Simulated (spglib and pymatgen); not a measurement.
Simulated powder pattern, Cu Kα, λ = 1.54184 Å (kinematic, ideal powder, no thermal factors, no anomalous dispersion; the 14 strongest lines at most, above 1 %, up to 2θ = 90°):

```tsv
2θ (°)	I/Imax (%)
22.74	19
26.11	17
29.92	15
31.17	11
35.99	14
37.90	9.8
39.12	100
39.93	16
40.12	49
49.02	9.8
50.48	21
53.11	19
76.31	13
87.22	9.8
```

Q: Pick the candidate that matches the pattern.
(A) Hf5CoP3, Pnma (No. 62), a = 16.9328 Å, b = 3.5715 Å, c = 10.1652 Å, α = β = γ = 90.00°
(B) Hf2Co4P3, P-62m (No. 189), a = b = 11.9474 Å, c = 3.6157 Å, α = β = 90.00°, γ = 120.00°
(C) LuCo5P3, Pnma (No. 62), a = 11.6640 Å, b = 3.6119 Å, c = 10.2222 Å, α = β = γ = 90.00°
(D) HfP2O7, P2₁/c (No. 14), a = 5.3492 Å, b = 12.8728 Å, c = 10.0651 Å, α = γ = 90.00°, β = 122.12°

A: B, Hf2Co4P3, P-62m (No. 189), a = b = 11.9474 Å, c = 3.6157 Å, α = β = 90.00°, γ = 120.00°

Other candidates: HfP2O7, DFT-relaxed, Materials Project mp-768745; Hf5CoP3, DFT-relaxed, Materials Project mp-1212466; LuCo5P3, DFT-relaxed, Materials Project mp-1196904.

Coordinates from mp-18581 of the Materials Project (computed, not measured). By spglib and pymatgen, symprec 0.01 Å.
